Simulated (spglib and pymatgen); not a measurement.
EuI₂: a form to analyse

An unreduced description of a crystal follows.

```
CELL_PARAMETERS angstrom
      6.59662     2.36416     6.76318
    -10.89470     5.65984     5.11818
     -9.09155     2.22592     8.08955
ATOMIC_POSITIONS crystal
  Eu 0.78729 0.21857 0.96446
  Eu 0.02861 0.45989 0.22314
  Eu 0.28729 0.21857 0.80758
  Eu 0.52861 0.45989 0.06626
  I  0.03207 0.46335 0.49856
  I  0.53207 0.46335 0.78392
  I  0.77764 0.70892 0.02342
  I  0.28383 0.21511 0.53216
  I  0.53826 0.96954 0.00730
  I  0.78383 0.21511 0.24680
  I  0.03826 0.96954 0.26280
  I  0.27764 0.70892 0.76792
```

Question: Reduce this cell to its standard setting and name the space group.

Answer: Orthorhombic, point group mmm, Pearson symbol oP12; the primitive cell holds 12 atoms. Sites, in one of the equivalent choices of origin:

Space group Pnma (No. 62); a = 12.371 Å, b = 4.886 Å, c = 8.425 Å, α = 90.00°, β = 90.00°, γ = 90.00°

| atom | site | symmetry | x | y | z |
|---|---|---|---|---|---|
| Eu | 4c | .m. | 0.1716 | 0.2500 | 0.1293 |
| I | 4c | .m. | 0.3927 | 0.2500 | 0.3741 |
| I | 4c | .m. | 0.1222 | 0.7500 | 0.3803 |

Structure: Materials Project mp-1102093, relaxed with DFT. Analysis: spglib and pymatgen, 0.01 Å.
